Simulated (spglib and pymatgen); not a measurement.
# AlFe₃C structure problem

An unreduced description of a crystal follows.

```xyz
10
Lattice="3.7898 0.0000 3.7898 3.7898 3.7898 3.7898 -3.7898 -3.7898 3.7898" Properties=species:S:1:pos:R:3 pbc="T T T"
Al     0.9604    -2.7042     8.2289
Al     4.7502     1.0855     8.2289
C      2.8553    -0.8093     6.3340
C      2.8553    -0.8093    10.1238
Fe    -0.9345    -2.7042     6.3340
Fe     2.8553    -0.8093     8.2289
Fe     4.7502     2.9804     6.3340
Fe     2.8553     1.0855     6.3340
Fe     6.6451     2.9804     8.2289
Fe     0.9604    -0.8093     6.3340
```

### Question
Determine the space group and list the independent atoms.

### Answer
Cubic, point group m-3m, Pearson symbol cP5, anti-perovskite structure; the primitive cell holds 5 atoms. Sites, in one of the equivalent choices of origin:

Space group Pm-3m (No. 221); a = b = c = 3.790 Å, α = β = γ = 90.00°

| atom | site | symmetry | x | y | z |
|---|---|---|---|---|---|
| Al | 1a | m-3m | 0.0000 | 0.0000 | 0.0000 |
| Fe | 3c | 4/mm.m | 0.0000 | 0.5000 | 0.5000 |
| C | 1b | m-3m | 0.5000 | 0.5000 | 0.5000 |

Structure: Materials Project mp-22793, relaxed with DFT. (spglib and pymatgen; tolerance 0.01 Å.)
